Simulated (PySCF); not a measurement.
AlCl2, charge +1. Atoms are numbered in the order given.

```xyz
3

Al     0.0000     0.0000     0.0000
Cl     0.0000     0.0000    -1.9927
Cl     0.0000     0.0000     1.9927
```
Charge +1, spin multiplicity 1.

Geometry optimised at ωB97X-D3(BJ)/def2-TZVP. The multiplicity is an assumed one; other spin states were not compared. The isomer is the one that the SMILES or the coordinates give; other isomers of the formula were not compared.

Level of theory: PySCF with TDDFT-M06-2X/def2-SVPD.

Vertical excitations; the highest root listed may be one member of a degenerate set.  State labels are in the subgroup D2h.

```tsv
state	symmetry	energy (eV)	λ (nm)	f	main pairs
S1	B3g	5.59	222	0.000	HOMO→LUMO (degenerate set)
S2	B2g	5.59	222	0.000	HOMO−1→LUMO (degenerate set)
S3	B2u	6.12	203	0.038	HOMO−3→LUMO (degenerate set)
S4	B3u	6.12	203	0.038	HOMO−2→LUMO (degenerate set)
S5	Au	7.22	172	0.000	HOMO−1→LUMO+1 49 %, HOMO→LUMO+2 49 %
S6	B1u	7.38	168	0.000	HOMO→LUMO+1, HOMO−1→LUMO+2 (degenerate set)
S7	Au	7.38	168	0.000	HOMO→LUMO+2, HOMO−1→LUMO+1 (degenerate set)
S8	B1u	7.38	168	0.021	HOMO−4→LUMO, HOMO−1→LUMO+2, HOMO→LUMO+1 (degenerate set)
S9	B1g	7.51	165	0.000	HOMO−2→LUMO+1 49 %, HOMO−3→LUMO+2 49 %
S10	Ag	7.85	158	0.000	HOMO−3→LUMO+1 49 %, HOMO−2→LUMO+2 49 %
T1	B2g	5.30	234	0	HOMO−1→LUMO (degenerate set)
T2	B3g	5.30	234	0	HOMO→LUMO (degenerate set)
T3	B3u	5.51	225	0	HOMO−2→LUMO (degenerate set)
T4	B2u	5.51	225	0	HOMO−3→LUMO (degenerate set)
```
Triplets are in the Tamm–Dancoff approximation, which puts them higher than full response would, so one can lie above its singlet here.
